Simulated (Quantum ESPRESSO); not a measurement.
Band structure of Sr₃SbP (P1, 5 atoms in the cell).

```
Sr3SbP
1.0
    5.74000     0.00000     0.00000
    0.00000     5.74000     0.00000
    0.00000     0.00000     5.74000
Sr Sb P
3 1 1
Direct
  0.99949   0.50016   0.49094
  0.50225   0.00147   0.49863
  0.50336   0.50169   0.00332
  0.99606   0.99676   0.00628
  0.49884   0.49992   0.50083
```

Computed with PBEsol, GBRV 1.5 ultrasoft (PBESOL) pseudopotentials (plane waves; Quantum ESPRESSO).

Settings: ecutwfc = 40 Ry; ecutrho = 200 Ry; occupations = smearing; smearing = gauss; degauss = 0.0036749 Ry; potentials = {Sr: sr_pbesol_v1.uspp.F.UPF, Sb: sb_pbesol_v1.4.uspp.F.UPF, P: p_pbesol_v1.5.uspp.F.UPF}; K_POINTS = automatic 3 3 3 0 0 0; nbnd = 37; conv_thr = 1e-10 Ry.

The starting cell comes from a database of computed structures (which also holds hypothetical and non-ambient phases and stackings), without a prior relaxation at this level. Its atoms were displaced at random from the sites of space group no. 221. Spin-orbit coupling is off.

**Question.** Predict the gap along the standard path and the places of the band edges.

**Answer.** The gap along the path is 0.26 eV, direct at Γ to within 0.01 eV.

Levels in eV from the top of the valence band on the SCF mesh, bands 22 to 29:
```json
[
 {"point": "Γ", "22": "-1.15", "23": "0.00", "24": "0.00", "25": "0.00", "26": "0.26", "27": "0.69", "28": "0.70", "29": "1.07"},
 {"point": "X", "22": "-1.15", "23": "-1.15", "24": "-0.77", "25": "-0.77", "26": "1.39", "27": "1.48", "28": "1.65", "29": "2.76"},
 {"point": "M", "22": "-1.37", "23": "-1.12", "24": "-1.12", "25": "-0.82", "26": "1.76", "27": "2.01", "28": "2.01", "29": "2.25"},
 {"point": "R", "22": "-2.79", "23": "-1.16", "24": "-1.16", "25": "-1.16", "26": "1.96", "27": "1.96", "28": "1.96", "29": "2.60"}
]
```
